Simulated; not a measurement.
# Mg on Al(110): change of the work function, part 2 of 5

Wanted: Δφ(θ) for Mg/Al(110), starting from the longbridge site.

Plane-wave DFT, PBE, built-in PAW.

So far, work function, upper face (eV): step 2 (the clean slab) 3.99.

## (3) The covered slab, k-mesh 3×4×1, coverage 0.111 ML

System of this step: Mg/Al(110). The cell holds 46 atoms: 45 Al and 1 Mg. Its edges and angles: a = 12.150 Å, b = 8.591 Å, c = 25.497 Å, α = 90.0°, β = 90.0°, γ = 90.0°. Vacuum lies along c.

The clean slab as it ended is repeated in the plane and the adsorbate is set on one face; the cell's size fixes the coverage, and the k-mesh shrinks with it to keep the sampling density about even. Adsorbate and upper layers relax, since the dipole depends on the height.

Contents of input.yaml:

```yaml
crystal:
  lattice:
    - [12.15, 0.0, 0.0]
    - [0.0, 8.5913473914, 0.0]
    - [0.0, 0.0, 25.4966708855]
  atoms:
    - { symbol: Al, position: [0.0, 0.0, 0.3529872602] }
    - { symbol: Al, position: [0.1666666667, 0.1666666667, 0.4091471894] }
    - { symbol: Al, position: [0.0, 0.0, 0.4641591808] }
    - { symbol: Al, position: [0.1666666667, 0.1666666667, 0.5220501015] }
    - { symbol: Al, position: [0.0, 0.0, 0.5739801012] }
    - { symbol: Al, position: [0.0, 0.3333333333, 0.3529872602] }
    - { symbol: Al, position: [0.1666666667, 0.5, 0.4091471894] }
    - { symbol: Al, position: [0.0, 0.3333333333, 0.4641591808] }
    - { symbol: Al, position: [0.1666666667, 0.5, 0.5220501015] }
    - { symbol: Al, position: [0.0, 0.3333333333, 0.5739801012] }
    - { symbol: Al, position: [0.0, 0.6666666667, 0.3529872602] }
    - { symbol: Al, position: [0.1666666667, 0.8333333333, 0.4091471894] }
    - { symbol: Al, position: [0.0, 0.6666666667, 0.4641591808] }
    - { symbol: Al, position: [0.1666666667, 0.8333333333, 0.5220501015] }
    - { symbol: Al, position: [0.0, 0.6666666667, 0.5739801012] }
    - { symbol: Al, position: [0.3333333333, 0.0, 0.3529872602] }
    - { symbol: Al, position: [0.5, 0.1666666667, 0.4091471894] }
    - { symbol: Al, position: [0.3333333333, 0.0, 0.4641591808] }
    - { symbol: Al, position: [0.5, 0.1666666667, 0.5220501015] }
    - { symbol: Al, position: [0.3333333333, 0.0, 0.5739801012] }
    - { symbol: Al, position: [0.3333333333, 0.3333333333, 0.3529872602] }
    - { symbol: Al, position: [0.5, 0.5, 0.4091471894] }
    - { symbol: Al, position: [0.3333333333, 0.3333333333, 0.4641591808] }
    - { symbol: Al, position: [0.5, 0.5, 0.5220501015] }
    - { symbol: Al, position: [0.3333333333, 0.3333333333, 0.5739801012] }
    - { symbol: Al, position: [0.3333333333, 0.6666666667, 0.3529872602] }
    - { symbol: Al, position: [0.5, 0.8333333333, 0.4091471894] }
    - { symbol: Al, position: [0.3333333333, 0.6666666667, 0.4641591808] }
    - { symbol: Al, position: [0.5, 0.8333333333, 0.5220501015] }
    - { symbol: Al, position: [0.3333333333, 0.6666666667, 0.5739801012] }
    - { symbol: Al, position: [0.6666666667, 0.0, 0.3529872602] }
    - { symbol: Al, position: [0.8333333333, 0.1666666667, 0.4091471894] }
    - { symbol: Al, position: [0.6666666667, 0.0, 0.4641591808] }
    - { symbol: Al, position: [0.8333333333, 0.1666666667, 0.5220501015] }
    - { symbol: Al, position: [0.6666666667, 0.0, 0.5739801012] }
    - { symbol: Al, position: [0.6666666667, 0.3333333333, 0.3529872602] }
    - { symbol: Al, position: [0.8333333333, 0.5, 0.4091471894] }
    - { symbol: Al, position: [0.6666666667, 0.3333333333, 0.4641591808] }
    - { symbol: Al, position: [0.8333333333, 0.5, 0.5220501015] }
    - { symbol: Al, position: [0.6666666667, 0.3333333333, 0.5739801012] }
    - { symbol: Al, position: [0.6666666667, 0.6666666667, 0.3529872602] }
    - { symbol: Al, position: [0.8333333333, 0.8333333333, 0.4091471894] }
    - { symbol: Al, position: [0.6666666667, 0.6666666667, 0.4641591808] }
    - { symbol: Al, position: [0.8333333333, 0.8333333333, 0.5220501015] }
    - { symbol: Al, position: [0.6666666667, 0.6666666667, 0.5739801012] }
    - { symbol: Mg, position: [0.1666666667, 0.0, 0.6470127398] }
kpoints:
  mp_grid: { grid: [3, 4, 1] }
hamiltonian:
  xc: pbe
scf:
  occupations: { method: fermi_dirac, width: 0.1 }
  convergence: { dr2_threshold: 1.0e-08 }
efield:
  axis: 3
  dipole_correction: true
  ramp_position: 0.97
  ramp_width: 0.06
relax:
  f_tol: 0.02
  max_steps: 60
  constraints:
    - { sites: [0, 1, 5, 6, 10, 11, 15, 16, 20, 21, 25, 26, 30, 31, 35, 36, 40, 41] }
output:
  bader: true
  write_potential: true
  write_density: true
  volumetric_format: npy
```

The run is started by

```bash
$ dft run input.yaml --threads 4 --pin off --max-ram 6144MiB --backend cpu --events-out ev --progress --plain --runs-dir out
```

Numbers of over 12 decimals in the logs are rounded to 6 here.

Output:

```text
[...]
Crystal: 46 atoms, lattice volume = 2661.467 Å³
Basis set: ecut = 420 eV, 52077 PW (Γ), exchange–correlation on 180×120×360 points (8 copies of the dense FFT grid, shifted against one another)
Bands: 119, of which v1, the nominal top of the filled ones, is band 73 counted from 1 (72 counted from 0)
Symmetry: 4 space group operations
[...]
k-points: 6 of 12
[...]
SCF iter   1: F=—  HF=-26098.658850 eV  |F-HF|=—  |Δ(HF+E_count)|=         —  Δρ=1.03e-3  dr2=6.46e-2  ethr=1.77e-3  p=0.208 e·Å  D=1.41e-2 V/Å  ΔV_dip=-0.36 eV  dr2_dipole=2.44e-3  V_vac-E_F(+/−)=3.64/4.00 eV  ⟨swp⟩=15.8  Hψ=4556  notcnv=0  defer=11
[...]
SCF iter   8: F=-26098.668220 eV  HF=-26098.668220 eV  |F-HF|=6.98e-9  |Δ(HF+E_count)|=   6.16e-8  Δρ=1.44e-7  dr2=1.38e-9  ethr=6.90e-12  p=0.184 e·Å  D=1.25e-2 V/Å  ΔV_dip=-0.32 eV  dr2_dipole=2.62e-14  V_vac-E_F(+/−)=3.67/3.99 eV  ⟨swp⟩=11.0  Hψ=4642  notcnv=0
SCF 1 converged in 8 iterations: F = -26098.668220 eV  dr2 = 1.38e-9
[...]
relax step   1: F+E_penalty+E_count = -26098.66822029 eV  Δ(F+E_penalty+E_count) = +0.000e0 eV  max|allowed force component| = 3.412e-1 eV/Å  Δτ_max = 0.0000 Å  (8 SCF iters, accepted)
[...]
SCF iter   8: F=-26098.729088 eV  HF=-26098.729088 eV  |F-HF|=9.09e-9  |Δ(HF+E_count)|=   7.66e-8  Δρ=1.50e-7  dr2=1.40e-9  ethr=6.90e-12  p=0.167 e·Å  D=1.14e-2 V/Å  ΔV_dip=-0.29 eV  dr2_dipole=9.45e-12  V_vac-E_F(+/−)=3.71/4.00 eV  ⟨swp⟩=10.7  Hψ=4657  notcnv=0
SCF 2 converged in 8 iterations: F = -26098.729088 eV  dr2 = 1.40e-9
relax step   2: F+E_penalty+E_count = -26098.72908841 eV  Δ(F+E_penalty+E_count) = -6.087e-2 eV  max|allowed force component| = 1.352e-1 eV/Å  Δτ_max = 0.1522 Å  (8 SCF iters, accepted)
SCF iter   1: F=—  HF=-26098.740134 eV  |F-HF|=—  |Δ(HF+E_count)|=         —  Δρ=2.64e-4  dr2=5.77e-3  ethr=1.15e-4  p=0.167 e·Å  D=1.14e-2 V/Å  ΔV_dip=-0.29 eV  dr2_dipole=1.75e-4  V_vac-E_F(+/−)=3.70/3.99 eV  ⟨swp⟩=3.2  Hψ=1712  notcnv=0  defer=19
[...]
SCF iter   7: F=-26098.740094 eV  HF=-26098.740094 eV  |F-HF|=1.71e-8  |Δ(HF+E_count)|=   9.91e-8  Δρ=2.38e-7  dr2=5.05e-9  ethr=6.90e-12  p=0.162 e·Å  D=1.10e-2 V/Å  ΔV_dip=-0.28 eV  dr2_dipole=3.36e-10  V_vac-E_F(+/−)=3.71/4.00 eV  ⟨swp⟩=10.0  Hψ=4969  notcnv=0
SCF 3 converged in 7 iterations: F = -26098.740094 eV  dr2 = 5.05e-9
relax step   3: F+E_penalty+E_count = -26098.74009369 eV  Δ(F+E_penalty+E_count) = -1.101e-2 eV  max|allowed force component| = 6.619e-2 eV/Å  Δτ_max = 0.0570 Å  (7 SCF iters, accepted)
SCF iter   1: F=—  HF=-26098.741780 eV  |F-HF|=—  |Δ(HF+E_count)|=         —  Δρ=1.45e-4  dr2=2.06e-3  ethr=1.26e-5  p=0.162 e·Å  D=1.10e-2 V/Å  ΔV_dip=-0.28 eV  dr2_dipole=2.37e-4  V_vac-E_F(+/−)=3.71/3.99 eV  ⟨swp⟩=3.2  Hψ=1679  notcnv=0  defer=20
[...]
SCF iter   6: F=-26098.742130 eV  HF=-26098.742130 eV  |F-HF|=2.21e-8  |Δ(HF+E_count)|=   1.74e-7  Δρ=2.99e-7  dr2=6.01e-9  ethr=6.90e-12  p=0.159 e·Å  D=1.08e-2 V/Å  ΔV_dip=-0.28 eV  dr2_dipole=2.38e-10  V_vac-E_F(+/−)=3.72/4.00 eV  ⟨swp⟩=10.0  Hψ=5446  notcnv=0
SCF 4 converged in 6 iterations: F = -26098.742130 eV  dr2 = 6.01e-9
relax step   4: F+E_penalty+E_count = -26098.74212972 eV  Δ(F+E_penalty+E_count) = -2.036e-3 eV  max|allowed force component| = 1.513e-2 eV/Å  Δτ_max = 0.0289 Å  (6 SCF iters, accepted)
NSCF: frozen V_eff on 6 k-points
[...]
SCF converged after 6 iterations
Free energy (F): -26098.742130 eV
[...]
Internal energy: -26098.080431 eV  (E = F + TS)
E sigma→0 (E₀):  -26098.411280 eV
Entropy (-TS):   -0.661699 eV (-14.385 meV/atom)
Fermi energy:    -0.428562 eV
Dipole field:    D = 0.010833 V/Å  (p = 0.159327 e·Å, saw-weighted, corrected)
Work function:   Φ+ = 3.7188 eV   Φ− = 3.9950 eV
[...]
--- Forces (eV/Å), atoms counted from 1 ---
  atom   1  Al    -0.01684289     0.00000000     0.19348602
  atom   2  Al     0.00000000    -0.01407682    -0.15220162
  atom   3  Al     0.00269804     0.00000000     0.00150618
  atom   4  Al     0.00000000     0.00157398     0.00430002
  atom   5  Al    -0.00355785     0.00000000    -0.00264517
  atom   6  Al    -0.00787307    -0.03256152     0.23272254
  atom   7  Al     0.00000000     0.00000000    -0.17410850
  atom   8  Al    -0.00031790     0.00151063    -0.00213641
  atom   9  Al     0.00000000     0.00000000     0.00030601
  atom  10  Al    -0.00101031     0.00186857    -0.00280194
  atom  11  Al    -0.00787307     0.03256152     0.23272254
  atom  12  Al     0.00000000     0.01407682    -0.15220162
  atom  13  Al    -0.00031790    -0.00151063    -0.00213641
  atom  14  Al     0.00000000    -0.00157398     0.00430002
  atom  15  Al    -0.00101031    -0.00186857    -0.00280194
  atom  16  Al     0.01684289     0.00000000     0.19348602
  atom  17  Al    -0.00473159     0.00936855    -0.21841031
  atom  18  Al    -0.00269804     0.00000000     0.00150618
  atom  19  Al    -0.00024585    -0.00199819     0.00295038
  atom  20  Al     0.00355785     0.00000000    -0.00264517
  atom  21  Al     0.00787307    -0.03256152     0.23272254
  atom  22  Al    -0.00245873     0.00000000    -0.22504036
  atom  23  Al     0.00031790     0.00151063    -0.00213641
  atom  24  Al     0.00285511     0.00000000    -0.00081569
  atom  25  Al     0.00101031     0.00186857    -0.00280194
  atom  26  Al     0.00787307     0.03256152     0.23272254
  atom  27  Al    -0.00473159    -0.00936855    -0.21841031
  atom  28  Al     0.00031790    -0.00151063    -0.00213641
  atom  29  Al    -0.00024585     0.00199819     0.00295038
  atom  30  Al     0.00101031    -0.00186857    -0.00280194
  atom  31  Al     0.00000000     0.00000000     0.21237680
  atom  32  Al     0.00473159     0.00936855    -0.21841031
  atom  33  Al     0.00000000     0.00000000    -0.00165144
  atom  34  Al     0.00024585    -0.00199819     0.00295038
  atom  35  Al     0.00000000     0.00000000    -0.00181955
  atom  36  Al     0.00000000     0.05689794     0.15106622
  atom  37  Al     0.00245873     0.00000000    -0.22504036
  atom  38  Al     0.00000000    -0.00089677    -0.00080021
  atom  39  Al    -0.00285511     0.00000000    -0.00081569
  atom  40  Al     0.00000000    -0.00270334    -0.00349263
  atom  41  Al     0.00000000    -0.05689794     0.15106622
  atom  42  Al     0.00473159    -0.00936855    -0.21841031
  atom  43  Al     0.00000000     0.00089677    -0.00080021
  atom  44  Al     0.00024585     0.00199819     0.00295038
  atom  45  Al     0.00000000     0.00270334    -0.00349263
  atom  46  Mg     0.00000000     0.00000000    -0.01513423
  max |Σ_I F_I| component: 8.30e-6 eV/Å
--- Band table (eV; the first three rows and the last of 6) ---
  k-point 0: bands = [... 69 lower, -0.9104, -0.8669, -0.8662, -0.5593, -0.4810, -0.3828, -0.3525, -0.3157, ... 42 higher]
  k-point 1: bands = [... 69 lower, -0.4944, -0.3369, -0.3282, -0.2843, -0.2646, -0.1524, -0.0539, -0.0095, ... 42 higher]
  k-point 2: bands = [... 69 lower, -0.8224, -0.7946, -0.7624, -0.6736, -0.6269, -0.2156, 0.1216, 0.1427, ... 42 higher]
  k-point 5: bands = [... 69 lower, -0.4304, -0.3616, -0.0845, 0.0324, 0.0660, 0.1315, 0.1612, 0.1907, ... 42 higher]
--- Relaxed structure (4 steps of the walk, 4 accepted, 0 SCFs on fresh bases) ---
  F+E_penalty+E_count = -26098.74212972 eV   max|allowed force component| = 1.513e-2 eV/Å
  atoms:
    - { symbol: Al, position: [1.666665959832375e-11, 0.0, 0.3529872602] }
    - { symbol: Al, position: [0.166667, 0.1666666667, 0.409147] }
    - { symbol: Al, position: [-0.000217816, 0.0, 0.463579] }
    - { symbol: Al, position: [0.166667, 0.165189, 0.521714] }
    - { symbol: Al, position: [-0.011606, 0.0, 0.572600] }
    - { symbol: Al, position: [1.666665959832375e-11, 0.3333333333, 0.3529872602] }
    - { symbol: Al, position: [0.166667, 0.5, 0.409147] }
    - { symbol: Al, position: [0.000324168, 0.333121, 0.463777] }
    - { symbol: Al, position: [0.166667, 0.5, 0.520434] }
    - { symbol: Al, position: [0.000927585, 0.334787, 0.573329] }
    - { symbol: Al, position: [1.666665959832375e-11, 0.6666666667, 0.3529872602] }
    - { symbol: Al, position: [0.166667, 0.8333333333, 0.409147] }
    - { symbol: Al, position: [0.000324168, 0.666879, 0.463777] }
    - { symbol: Al, position: [0.166667, 0.834811, 0.521714] }
    - { symbol: Al, position: [0.000927585, 0.665213, 0.573329] }
    - { symbol: Al, position: [0.333333, 0.0, 0.3529872602] }
    - { symbol: Al, position: [0.500000, 0.1666666667, 0.409147] }
    - { symbol: Al, position: [0.333551, 0.0, 0.463579] }
    - { symbol: Al, position: [0.500630, 0.169905, 0.520744] }
    - { symbol: Al, position: [0.344939, 0.0, 0.572600] }
    - { symbol: Al, position: [0.333333, 0.3333333333, 0.3529872602] }
    - { symbol: Al, position: [0.500000, 0.5, 0.409147] }
    - { symbol: Al, position: [0.333009, 0.333121, 0.463777] }
    - { symbol: Al, position: [0.499295, 0.5, 0.520405] }
    - { symbol: Al, position: [0.332406, 0.334787, 0.573329] }
    - { symbol: Al, position: [0.333333, 0.6666666667, 0.3529872602] }
    - { symbol: Al, position: [0.500000, 0.8333333333, 0.409147] }
    - { symbol: Al, position: [0.333009, 0.666879, 0.463777] }
    - { symbol: Al, position: [0.500630, 0.830095, 0.520744] }
    - { symbol: Al, position: [0.332406, 0.665213, 0.573329] }
    - { symbol: Al, position: [0.666667, 0.0, 0.3529872602] }
    - { symbol: Al, position: [0.833333, 0.1666666667, 0.409147] }
    - { symbol: Al, position: [0.666667, 0.0, 0.463764] }
    - { symbol: Al, position: [0.832704, 0.169905, 0.520744] }
    - { symbol: Al, position: [0.666667, 0.0, 0.572247] }
    - { symbol: Al, position: [0.666667, 0.3333333333, 0.3529872602] }
    - { symbol: Al, position: [0.833333, 0.5, 0.409147] }
    - { symbol: Al, position: [0.666667, 0.334076, 0.463205] }
    - { symbol: Al, position: [0.834039, 0.5, 0.520405] }
    - { symbol: Al, position: [0.666667, 0.334422, 0.572359] }
    - { symbol: Al, position: [0.666667, 0.6666666667, 0.3529872602] }
    - { symbol: Al, position: [0.833333, 0.8333333333, 0.409147] }
    - { symbol: Al, position: [0.666667, 0.665924, 0.463205] }
    - { symbol: Al, position: [0.832704, 0.830095, 0.520744] }
    - { symbol: Al, position: [0.666667, 0.665578, 0.572359] }
    - { symbol: Mg, position: [0.166667, 0.0, 0.637672] }
--- Bader charges: 46 sites ---
  site symbol  charge [e]  shift [e]
     0     Al      0.0567     0.0001
     1     Al     -0.0204     0.0000
     2     Al     -0.0616     0.0002
     3     Al     -0.0292     0.0000
     4     Al     -0.3636     0.0008
     5     Al      0.0585     0.0001
     6     Al     -0.0359     0.0000
     7     Al     -0.0625     0.0003
     8     Al      0.0109     0.0000
     9     Al     -0.0013     0.0002
    10     Al      0.0585     0.0001
    11     Al     -0.0204     0.0000
    12     Al     -0.0625     0.0003
    13     Al     -0.0292     0.0000
    14     Al     -0.0013     0.0002
    15     Al      0.0567     0.0001
    16     Al     -0.0317     0.0000
    17     Al     -0.0616     0.0002
    18     Al      0.0476     0.0004
    19     Al     -0.3636     0.0008
    20     Al      0.0585     0.0001
    21     Al     -0.0362     0.0000
    22     Al     -0.0625     0.0003
    23     Al      0.0060     0.0000
    24     Al     -0.0013     0.0002
    25     Al      0.0585     0.0001
    26     Al     -0.0317     0.0000
    27     Al     -0.0625     0.0003
    28     Al      0.0476     0.0004
    29     Al     -0.0013     0.0002
    30     Al      0.0551     0.0001
    31     Al     -0.0317     0.0000
    32     Al     -0.0620     0.0004
    33     Al      0.0476     0.0004
    34     Al      0.0166     0.0003
    35     Al      0.0510     0.0001
    36     Al     -0.0362     0.0000
    37     Al     -0.0641     0.0003
    38     Al      0.0060     0.0000
    39     Al      0.0091     0.0002
    40     Al      0.0510     0.0001
    41     Al     -0.0317     0.0000
    42     Al     -0.0641     0.0003
    43     Al      0.0476     0.0004
    44     Al      0.0091     0.0002
    45     Mg      0.8775     0.0002
  estimated error of the sums over rays = 5.8e-4 e
```

Run time: 4.7 min. Hardware: 4 threads of Arm Neoverse V2, shared host; peak memory 4.8 GiB; 19 min of CPU time.

The steps of the relaxation:

```tsv
step	energy less that of the first step (eV)	largest force component (eV/Å)
1	0.0000	0.3412
2	-0.0609	0.1352
3	-0.0719	0.0662
4	-0.0739	0.0151
```

Forces are held to the 4 operations that the run works with; a distortion that breaks them can't arise in this run.

The atoms that moved most (Å):

```tsv
atom	dx	dy	dz	length
Mg46	0.000	0.000	-0.238	0.238
Al5	-0.141	0.000	-0.035	0.145
Al20	0.141	0.000	-0.035	0.145
Al35	0.000	0.000	-0.044	0.044
Al34	-0.008	0.028	-0.033	0.044
Al44	-0.008	-0.028	-0.033	0.044
Al19	0.008	0.028	-0.033	0.044
Al29	0.008	-0.028	-0.033	0.044
```

Numbers from this step:

* energy at zero smearing: -26098.4113 eV
* work function, upper face: 3.719 eV
* work function, lower face: 3.995 eV
* dipole along the normal: 0.1593 e·Å
* step between the vacuum levels: -0.2762 eV

Running mean over 1.432 Å of the planar mean; the ramp of the sawtooth is left out. Electron's electrostatic potential energy less the Fermi level against z:

```tsv
z (Å)	electron's electrostatic potential energy less the Fermi level (eV)
3	3.99
4	3.99
5	3.99
6	3.96
7	3.60
8	0.699
9	-3.58
10	-4.60
11	-4.80
12	-4.62
13	-4.66
14	-4.90
15	-2.38
16	1.43
17	3.06
18	3.63
19	3.71
20	3.72
21	3.72
22	3.72
```

The relaxation took 4 steps and lowered the energy by 0.074 eV; the largest force on the free atoms ends at 0.015 eV/Å.

The covered face has 3.72 eV, -0.28 eV against the clean one; the bare back face has moved by +0.00 eV, a measure of how thin the slab is.

[end of part 2 of 5]

[Logs are printed without paths, hosts, clocks, repeated set-up lines and the standing remarks that a program may print on its own settings, such as how far it seeks lower states.]

[Hosts, paths, dates, database ids (printed as entryN), source tags and the programs' standing remarks are cut or masked in the printed files.]

[Maps of the electrostatic potential energy from the program leave out the sawtooth potential of an applied field or a dipole correction, so their vacuum need not be flat; planar profiles and work functions include it.]
